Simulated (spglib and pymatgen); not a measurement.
PmCl$_{3}$: a form to analyse

Space group P6₃/mmc (No. 194); a = b = 9.286 Å, c = 3.743 Å, α = β = 90.00°, γ = 120.00°

| atom | site | symmetry | x | y | z |
|---|---|---|---|---|---|
| Pm | 2d | -6m2 | 0.6667 | 0.3333 | 0.2500 |
| Cl | 6h | mm2 | 0.2090 | 0.4180 | 0.2500 |

Problem. With the formal charges Pm +3, Cl -1, give the electrostatic site potentials and the Ewald energy per formula unit.

Solution. Ewald energy -43.12 eV per PmCl3 (-4161 kJ/mol). Potentials: Pm (2d) -18.94 V, Cl (6h) 9.81 V (zero of potential: the cell average). This is the point-charge term alone, without repulsion, polarisation or covalency.

Structure: Materials Project mp-863658, relaxed with DFT. By spglib and pymatgen, symprec 0.01 Å.
